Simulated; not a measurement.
Band structure of Lu3In (Pm-3m, 4 atoms in the cell).

```
Lu3In
1.0
    4.71722     0.00000     0.00000
    0.00000     4.71722     0.00000
    0.00000     0.00000     4.71722
Lu In
3 1
Cartesian
  0.00000   2.35861   2.35861
  2.35861   0.00000   2.35861
  2.35861   2.35861   0.00000
  0.00000   0.00000   0.00000
```

Method of the run: PBEsol, PAW files made with PBE (plane waves).

Settings: basis.ecutwfc = 420 eV; kpoints.mp_grid.grid = 7 7 7; hamiltonian.xc = pbesol; hamiltonian.pseudopotentials = {kind: paw} (the program's default PAW files); scf.occupations.method = fermi_dirac; scf.occupations.width = 0.1 eV; kpoints.band_path.npoints = 8.

The starting cell comes from a database of computed structures (which also holds hypothetical and non-ambient phases and stackings), without a prior relaxation at this level. Spin-orbit coupling is off.

Levels in eV from the Fermi level, bands 41 to 48:
| point | 41 | 42 | 43 | 44 | 45 | 46 | 47 | 48 |
|---|---|---|---|---|---|---|---|---|
| Γ | -1.11 | -1.11 | -0.32 | -0.32 | -0.32 | 0.55 | 0.55 | 0.55 |
| X | -1.48 | -0.89 | -0.89 | 0.14 | 0.54 | 1.22 | 1.22 | 1.71 |
| M | -3.26 | -1.91 | -1.09 | 0.30 | 0.46 | 0.46 | 1.56 | 1.56 |
| R | -2.14 | -2.14 | -1.06 | -1.06 | -1.06 | 0.54 | 1.94 | 1.94 |

Bands cross the Fermi level along this path, so the cell is metallic at this level.

Keys are those of the program.
